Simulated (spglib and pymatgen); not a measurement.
Space group I-42d (No. 122); a = b = 5.673 Å, c = 11.209 Å, α = β = γ = 90.00°

```
atom  site  symmetry       x       y       z
----  ----  --------  ------  ------  ------
Zn      4a      -4..  0.0000  0.0000  0.0000
Ge      4b      -4..  0.0000  0.0000  0.5000
As      8d       .2.  0.2500  0.2488  0.3750
```

Task: What layers does a cut along (001) meet, and what is the surface unit cell?

Result: Surface mesh 5.673 Å × 5.673 Å, angle 90.0°, area 32.19 Å². The stacking repeats (up to a lateral shift) every 5.605 Å. Layers (atoms within 0.1 Å grouped), per mesh:

```csv
layer,height (Å),atoms,gap to next (Å)
1,0.00,Ge Zn,1.40
2,1.40,As2,1.40
3,2.80,Ge Zn,1.40
4,4.20,As2,1.40
```

Coordinates from mp-4008 of the Materials Project (computed, not measured). Analysis: spglib and pymatgen, 0.01 Å.
